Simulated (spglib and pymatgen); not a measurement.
Rb2TlCrF6 structure problem

A powder of Rb2TlCrF6 is cubic.

Simulated powder pattern, Fe Kα, λ = 1.93735 Å (kinematic, ideal powder, no thermal factors, no anomalous dispersion; the 18 strongest lines at most, above 1 %, up to 2θ = 90°):

| 2θ (°) | I/Imax (%) |
|---|---|
| 21.07 | 17 |
| 24.38 | 12 |
| 34.75 | 100 |
| 40.99 | 20 |
| 49.96 | 33 |
| 54.80 | 13 |
| 56.35 | 4.1 |
| 62.29 | 37 |
| 66.54 | 5.8 |
| 73.34 | 20 |
| 77.30 | 5.5 |
| 78.61 | 2.0 |
| 83.78 | 21 |
| 87.62 | 3.1 |

What lattice and cell parameters give these lines?

With 1/d² = (h² + k² + l²)/a², the values of sin²θ stand in the ratios 3 : 4 : 8 : 11 : 16 : 19 : 20 : 24 : 27 : 32 : 35 : 36 : 40 : 43. Centring F, a = b = c = 9.175 Å, α = β = γ = 90.00°. Lines: 21.07° (111), 24.38° (200), 34.75° (220), 40.99° (311), 49.96° (400), 54.80° (331), 56.35° (420), 62.29° (422), 66.54° (333)+(511), 73.34° (440), 77.30° (531), 78.61° (442)+(600), 83.78° (620), 87.62° (533). The structure behind the pattern has space group Fm-3m (No. 225); the lines alone need not fix it.

Structure: Materials Project mp-1113651, relaxed with DFT. Worked out with spglib and pymatgen to 0.01 Å.
